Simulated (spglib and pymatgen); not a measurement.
```
SmTe2
1.0
    4.47775     0.00000     0.00000
    0.00000     4.47775     0.00000
    0.00000     0.00000     9.06838
Sm Te
2 4
Cartesian
  0.00000   2.23888   6.60622
  2.23888   0.00000   2.46216
  0.00000   0.00000   0.00000
  2.23888   2.23888   0.00000
  0.00000   2.23888   3.36373
  2.23888   0.00000   5.70465
```

Compute the reciprocal basis b1, b2, b3 (a_i·b_j = 2π δ_ij).

rows in 1/Å:
```
1.4032  0.0000  0.0000
0.0000  1.4032  0.0000
0.0000  0.0000  0.6929
```

Zone volume 1.364 Å⁻³.

How many irreducible k-points remain of a Γ-centred 5×5×3 mesh, with time reversal?

12 of 75.

The structure is the DFT-relaxed one (GGA, GGA+U or r2SCAN) of Materials Project entry mp-1019266. By spglib and pymatgen, symprec 0.01 Å.
